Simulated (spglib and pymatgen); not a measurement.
Simulated powder pattern, Fe Kα, λ = 1.93735 Å (kinematic, ideal powder, no thermal factors, no anomalous dispersion; the 14 strongest lines at most, above 1 %, up to 2θ = 90°):

| 2θ (°) | I/Imax (%) |
|---|---|
| 27.15 | 100 |
| 33.95 | 90 |
| 34.07 | 43 |
| 54.91 | 8.9 |
| 56.00 | 33 |
| 60.68 | 23 |
| 60.91 | 33 |
| 67.02 | 10 |
| 67.20 | 10.0 |
| 67.23 | 10 |
| 71.46 | 11 |
| 87.01 | 7.8 |
| 87.30 | 11 |
| 87.49 | 9.3 |

Task: Which structure gives this pattern?
A. CaTiO3, I4/mcm (No. 140), a = b = 5.3715 Å, c = 7.7922 Å, α = β = γ = 90.00°
B. Ca(TiS2)4, R-3m, hexagonal axes (No. 166), a = b = 6.8744 Å, c = 20.1761 Å, α = β = 90.00°, γ = 120.00°
C. CaTi2O4, Cmcm (No. 63), a = 3.0777 Å, b = 9.8244 Å, c = 10.1478 Å, α = β = γ = 90.00°
D. CaTiF5, C2/c (No. 15), a = 9.0893 Å, b = 6.6131 Å, c = 7.6706 Å, α = γ = 90.00°, β = 114.76°

Result: D, CaTiF5, C2/c (No. 15), a = 9.0893 Å, b = 6.6131 Å, c = 7.6706 Å, α = γ = 90.00°, β = 114.76°

Other candidates: Ca(TiS2)4, DFT-relaxed, Materials Project mp-1386933; CaTi2O4, DFT-relaxed, Materials Project mp-3463; CaTiO3, DFT-relaxed, Materials Project mp-3442.

The structure is the DFT-relaxed one (GGA, GGA+U or r2SCAN) of Materials Project entry mp-8395. By spglib and pymatgen, symprec 0.01 Å.
